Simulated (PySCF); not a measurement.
Gas-phase reaction: 4 N + 4 GaH3 → GaH3.NH3 + 3 GaNH2

Computed with PySCF and rigid-rotor harmonic-oscillator thermochemistry at 1 bar. † marks an energy on the PBE0/def2-TZVP geometry and frequencies; other levels use their own. CCSD(T) freezes the core. 6-31G* has spherical d functions here. Open shells (unrestricted): N (multiplicity 4); the rest are closed-shell singlets. B3LYP is the form with VWN-RPA correlation. Ga: all electrons, no relativistic terms. Adducts (GaH3.NH3) have no counterpoise correction, and HF, PBE, BLYP, B3LYP and PBE0 lack dispersion. GaH3, GaH3.NH3, GaNH2: computed as isolated molecules; such fragments, hydroxides, amides, oligomers or adducts are transient or little studied in the gas. CCSD(T) isn't extrapolated to the basis-set limit.

```csv
level,"ΔH°(298 K), kJ"
B3LYP/6-31G*,-2103
CCSD(T)/def2-TZVPP†,[?]
HF/6-31G*,-927
HF/def2-TZVP†,-1051
PBE/def2-TZVP†,[?]
LDA/def2-TZVP†,[?]
ωB97X-V/def2-TZVP†,-2127
```

Fill in the missing entries.


- CCSD(T)/def2-TZVPP†, ΔH°(298 K), kJ: -2012
- PBE/def2-TZVP†, ΔH°(298 K), kJ: -2319
- LDA/def2-TZVP†, ΔH°(298 K), kJ: -2643
